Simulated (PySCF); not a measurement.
Gas-phase reaction: BH2 + N2H2 = HBNH + NH2

Energies from PySCF, thermal terms from the rigid-rotor harmonic-oscillator model, ideal gas at 1 bar. † marks an energy on the PBE0/def2-TZVP geometry and frequencies; other levels use their own. MP2 and CCSD(T) freeze the core. Open shells (unrestricted): BH2 (multiplicity 2), NH2 (multiplicity 2); the rest are closed-shell singlets. HBNH: computed as isolated molecules; such fragments, hydroxides, amides, oligomers or adducts are transient or little studied in the gas. MP2 isn't extrapolated to the basis-set limit. CCSD(T) isn't extrapolated to the basis-set limit.

```
level               ΔH°(298 K), kJ
------------------  --------------
BLYP/def2-TZVP†                  ?
CCSD(T)/def2-SVP†                ?
HF/def2-TZVP†                    ?
MP2/def2-TZVPP†               -291
PBE/def2-SVP                  -269
PBE0/def2-QZVP†               -287
r2SCAN/def2-TZVP†                ?
LDA/def2-TZVP†                -285
ωB97M-V/def2-TZVP†            -290
```

Question: Fill in the missing entries.

Answer: 
- BLYP/def2-TZVP†, ΔH°(298 K), kJ: -282
- CCSD(T)/def2-SVP†, ΔH°(298 K), kJ: -278
- HF/def2-TZVP†, ΔH°(298 K), kJ: -289
- r2SCAN/def2-TZVP†, ΔH°(298 K), kJ: -291
